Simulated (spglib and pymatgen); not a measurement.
# Y2CuGe6: a form to analyse

Here is the system:

```yaml
crystal:
  lattice:
    - [4.09046, 0.00000, 0.00000]
    - [0.00000, 2.03649, 10.68140]
    - [0.00000, -2.03649, 10.68140]
  atoms:
    - { symbol: Y, position: [0.00000, 0.99715, 0.99715] }
    - { symbol: Y, position: [0.00000, 0.33113, 0.33113] }
    - { symbol: Cu, position: [0.50000, 0.77670, 0.77670] }
    - { symbol: Ge, position: [0.00000, 0.71643, 0.71643] }
    - { symbol: Ge, position: [0.00000, 0.60054, 0.60054] }
    - { symbol: Ge, position: [0.50000, 0.45585, 0.45585] }
    - { symbol: Ge, position: [0.50000, 0.88540, 0.88540] }
    - { symbol: Ge, position: [0.50000, 0.09979, 0.09979] }
    - { symbol: Ge, position: [0.50000, 0.21602, 0.21602] }
```

Problem. Find the space group, the conventional cell and the occupied Wyckoff positions.

Solution. Orthorhombic, point group mm2, Pearson symbol oS18; the primitive cell holds 9 atoms. Sites, in one of the equivalent choices of origin:

Space group Amm2 (No. 38); a = 4.090 Å, b = 4.073 Å, c = 21.363 Å, α = β = γ = 90.00°

| atom | site | symmetry | x | y | z |
|---|---|---|---|---|---|
| Y | 2a | mm2 | 0.0000 | 0.0000 | 0.0029 |
| Y | 2a | mm2 | 0.0000 | 0.0000 | 0.6689 |
| Cu | 2b | mm2 | 0.5000 | 0.5000 | 0.7233 |
| Ge | 2a | mm2 | 0.0000 | 0.0000 | 0.2836 |
| Ge | 2a | mm2 | 0.0000 | 0.0000 | 0.3995 |
| Ge | 2b | mm2 | 0.5000 | 0.5000 | 0.0441 |
| Ge | 2b | mm2 | 0.5000 | 0.5000 | 0.6146 |
| Ge | 2b | mm2 | 0.5000 | 0.5000 | 0.4002 |
| Ge | 2b | mm2 | 0.5000 | 0.5000 | 0.2840 |

The structure is the DFT-relaxed one (GGA, GGA+U or r2SCAN) of Materials Project entry mp-1079213. (spglib and pymatgen; tolerance 0.01 Å.)
